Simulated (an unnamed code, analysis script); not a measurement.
# Fixed-spin-moment curve of TiAu, part 2 of 2

Wanted: E(M), the field that holds each moment, and the spin susceptibility of TiAu.

unnamed code; PBE, PAW set soft_2.

So far. Step 6 (Total moment fixed at 1.786 μB): The energy is 95.1 meV from the state without spin, and the largest site carries 1.21 μB.

## Step 7: Total moment fixed at 2.5 μB

Level of this step: unnamed-code DFT, collinear, total moment fixed by two Fermi levels; PBE, PAW default (unnamed code).

File input.yaml:

```yaml
crystal:
  lattice:
    - [3.254, 0.0, 0.0]
    - [0.0, 3.254, 0.0]
    - [0.0, 0.0, 3.254]
  atoms:
    - { symbol: Ti, position: [0.5, 0.5, 0.5], spin: 2.5 }
    - { symbol: Au, position: [0.0, 0.0, 0.0] }
magnetization:
  spin_polarized: true
  initial_magnetization: 2.5
  spin_locking: { lock_magnetization: hard }
kpoints:
  mp_grid: { grid: [10, 10, 10] }
hamiltonian:
  xc: pbe
scf:
  occupations: { method: fermi_dirac, width: 0.1 }
  max_iter: 120
  convergence: { dr2_threshold: 1.0e-08 }
basis:
  ecutwfc: 420.0
```

Command:

```console
> dft run input.yaml --threads 1 --pin off --max-ram 2048MiB --backend cpu --events-out ev --progress --plain --runs-dir out
```

Numbers of over 12 decimals in the logs are rounded to 6 here.

Log:

```text
Warning: where an SCF of this run starts from atoms to list the orders of its open shells, Ti (site 0, from 0) starts with 2.00 μB on its 3d shell, in the place of the 2.50 μB that the deck gives it: its open shells can hold no more by Hund's first rule. To start from spheres of the given moment, type scf.initial_density.shell_occupations: []
[...]
Crystal: 2 atoms, lattice volume = 34.455 Å³
[...]
Magnetization: 2.5000 μB (16.7500 up, 14.2500 down)
Absolute magnetization: 2.5017 μB (∫|ρ↑−ρ↓|, with the PAW one-centre terms)
[...]
Per-site moments (μB) at R_I (Å): [(1.590966, 1.162444), (0.260166, 1.162444)]
Free energy (F): -15649.260543 eV
[...]
Internal energy: -15649.204927 eV  (E = F + TS)
E sigma→0 (E₀):  -15649.232735 eV
Entropy (-TS):   -0.055616 eV (-27.808 meV/atom)
Fermi energy:    17.265488 (↑ 17.939632, ↓ 16.591343) eV
[...]
[key lines of the parts left out:]
SCF converged after 10 iterations
```

Elapsed: 4.8 s, on 1 thread of Arm Neoverse V2, shared host; peak memory 0.34 GiB.

The energy is 422 meV from the state without spin, and the largest site carries 1.59 μB.

3 more runs differ from these in the same keys alone and are tabled below.

## Step 8: No field, tight threshold

A field gives a second route to the same curve. A thousand tesla shift each spin by 58 meV, and the threshold is tightened so that small induced moments are resolved.

File input.yaml:

```yaml
crystal:
  lattice:
    - [3.254, 0.0, 0.0]
    - [0.0, 3.254, 0.0]
    - [0.0, 0.0, 3.254]
  atoms:
    - { symbol: Ti, position: [0.5, 0.5, 0.5], spin: 0.64 }
    - { symbol: Au, position: [0.0, 0.0, 0.0] }
magnetization:
  spin_polarized: true
kpoints:
  mp_grid: { grid: [10, 10, 10] }
hamiltonian:
  xc: pbe
scf:
  occupations: { method: fermi_dirac, width: 0.1 }
  max_iter: 120
  convergence: { dr2_threshold: 1.0e-10 }
basis:
  ecutwfc: 420.0
```

Log:

```text
[...]
Crystal: 2 atoms, lattice volume = 34.455 Å³
Basis set: ecut = 420 eV, 691 PW (Γ)
Bands: 20, of which v1, the nominal top of the filled ones, is band 16 counted from 1 (15 counted from 0)
Symmetry: 48 space group operations
[...]
k-points: 56 of 1000
[...]
Starting moments: Σ|m| = 0.64 μB on 1 of 2 sites
[...]
SCF converged after 15 iterations
Magnetization: 0.8839 μB (15.9419 up, 15.0581 down)
Absolute magnetization: 0.8860 μB (∫|ρ↑−ρ↓|, with the PAW one-centre terms)
[...]
Per-site moments (μB) at R_I (Å): [(0.639064, 1.162444), (0.072056, 1.162444)]
Free energy (F): -15649.694677 eV
[...]
Internal energy: -15649.603989 eV  (E = F + TS)
E sigma→0 (E₀):  -15649.649333 eV
Entropy (-TS):   -0.090688 eV (-45.344 meV/atom)
Fermi energy:    17.356862 eV
[...]
```

Elapsed: 6.5 s, on 1 thread; peak memory 0.34 GiB.

The net moment is 0.884 μB a cell.

## Step 9: Field of 1000 T

Changes to input.yaml since step 8:

```diff
@@ -10,2 +10,3 @@
   spin_polarized: true
+  magnetic_field: 1000.0
 kpoints:
```

Log:

```text
[...]
Crystal: 2 atoms, lattice volume = 34.455 Å³
Basis set: ecut = 420 eV, 691 PW (Γ)
Bands: 20, of which v1, the nominal top of the filled ones, is band 16 counted from 1 (15 counted from 0)
Symmetry: 48 space group operations
[...]
k-points: 56 of 1000
[...]
Starting moments: Σ|m| = 0.64 μB on 1 of 2 sites
[...]
SCF converged after 15 iterations
Magnetization: 1.2162 μB (16.1081 up, 14.8919 down)
Absolute magnetization: 1.2180 μB (∫|ρ↑−ρ↓|, with the PAW one-centre terms)
[...]
Per-site moments (μB) at R_I (Å): [(0.864443, 1.162444), (0.103424, 1.162444)]
Free energy (F): -15649.757023 eV
[...]
Internal energy: -15649.681052 eV  (E = F + TS)
E sigma→0 (E₀):  -15649.719038 eV
Entropy (-TS):   -0.075971 eV (-37.985 meV/atom)
Fermi energy:    17.356597 eV
[...]
```

Wall time 5.9 s (1 thread); peak memory 0.33 GiB.

The net moment is 1.22 μB a cell.

3 more runs differ from these in the same keys alone and are tabled below.

## Step 10: Analysis

The energy less the state without spin by total moment:

```tsv
total moment (μB/cell)	energy less the state without spin (meV/cell)
0.00	0
0.36	-3.93
0.71	-10.6
1.07	-9.65
1.43	16.4
1.79	95.1
2.14	225
2.50	422
```

The field that holds a moment is half the difference of the two Fermi levels over μB.

Table of field that holds the moment by total moment:

```tsv
total moment (μB/cell)	field that holds the moment (T)
0.357	-331
0.714	-230
1.071	441
1.429	2408
1.786	5080
2.143	7652
2.500	11646
```

Site moments:

```tsv
total (μB)	Ti no. 1 (μB)	Au no. 2 (μB)
0.357	0.2645	0.0264
0.714	0.5206	0.0566
1.071	0.7672	0.0895
1.429	1.001	0.1249
1.786	1.211	0.1665
2.143	1.407	0.2116
2.5	1.591	0.2602
```

Table of total moment by field:

```tsv
field (T)	total moment (μB/cell)
0	0.884
100	0.936
200	0.982
500	1.09
1000	1.22
```

A Landau fit E = a2 M² + a4 M⁴ + a6 M⁶ (meV, μB) and the Stoner form E ≈ M² (1/2N − I/4), with the slope taken at the first fixed moment:

This step gave:

| Item | Value |
| --- | --- |
| density of states at the Fermi level, no spin | 3.425 states/eV/cell, both spins, broadened by the smearing |
| Landau coefficients a2, a4, a6 | -33.69, 23.25, -1.128 meV/μB², meV/μB^4, meV/μB^6 |
| r.m.s. miss of the Landau fit | 1.304 meV |
| Stoner parameter I | 0.6914 eV, of the cell |
| I·N/2 | 1.184 I N / 2 from the slope at the first moment; over 1: unstable to a moment |

## Step 11: Results

```yaml
state_of_the_free_run: ferromagnetic
net_moment_of_the_free_run: 0.884 μB
energy_of_the_free_run_from_the_state_without_spin: -11.8 meV a cell
lowest_of_the_fixed_moments_tried: M = 0.714 μB, -10.6 meV
dm_db_between_0_and_100_t: 0.524 μB a cell per 1000 T
```

At this level the system is magnetic: the free run keeps 0.639 μB on the largest site. No other order was typed. Semilocal functionals tend to overstate moments this weak, since they lack spin fluctuations. The free run, at 0.884 μB, lies 11.8 meV under the state without spin and so below every fixed moment tried: the minimum falls between two of them. Among the fixed moments, E(M) falls 10.6 meV below the state without spin and is lowest near 0.714 μB on this grid. I·N/2 = 1.2 is over 1, so the state without spin is unstable to a uniform moment. The field acts on spins alone. The 12 fixed-moment and field runs took 68 s of wall time, added up. Energies are free energies at a smearing of 0.1 eV, and with partly filled levels differences shift, at times strongly, as the smearing goes to zero.

[Logs and program files are shortened in this print: banners, set-up blocks, solver, clock and traceback lines can be left out without a mark of their own.]

[Logs are printed without paths, hosts, clocks, repeated set-up lines and the standing remarks that a program may print on its own settings, such as how far it seeks lower states.]

[Hosts, paths, dates, database ids (printed as entryN), source tags and the programs' standing remarks are cut or masked in the printed files.]
